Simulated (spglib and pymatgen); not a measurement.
Space group P-6m2 (No. 187); a = b = 4.0818 Å, c = 4.0715 Å, α = β = 90.00°, γ = 120.00°

```csv
atom,site,symmetry,x,y,z
Y,1a,-6m2,0.0000,0.0000,0.0000
Zn,1d,-6m2,0.3333,0.6667,0.5000
Si,1f,-6m2,0.6667,0.3333,0.5000
```

In a 2×2×2 supercell of the conventional cell, repeated periodically, the Si atom at (0.6667, 0.3333, 0.5000) of the first cell is removed; no atom relaxes.

Task: Give the symmetry of the changed crystal and its independent sites.

Result: Hexagonal, point group -6m2 (order 12, from 12), Pearson symbol hP23. Sites in one of the equivalent settings:

Space group P-6m2 (No. 187); a = b = 8.164 Å, c = 8.143 Å, α = β = 90.00°, γ = 120.00°

```
atom  site  symmetry       x       y       z
----  ----  --------  ------  ------  ------
Y       6n       .m.  0.1667  0.3333  0.2500
Y       2i       3m.  0.6667  0.3333  0.2500
Zn      3j       mm2  0.3333  0.1667  0.0000
Zn      3k       mm2  0.3333  0.1667  0.5000
Zn      1c      -6m2  0.3333  0.6667  0.0000
Zn      1d      -6m2  0.3333  0.6667  0.5000
Si      1b      -6m2  0.0000  0.0000  0.5000
Si      3j       mm2  0.0000  0.5000  0.0000
Si      3k       mm2  0.5000  0.5000  0.5000
```

Coordinates from mp-1215676 of the Materials Project (computed, not measured). Analysis: spglib and pymatgen, 0.01 Å.
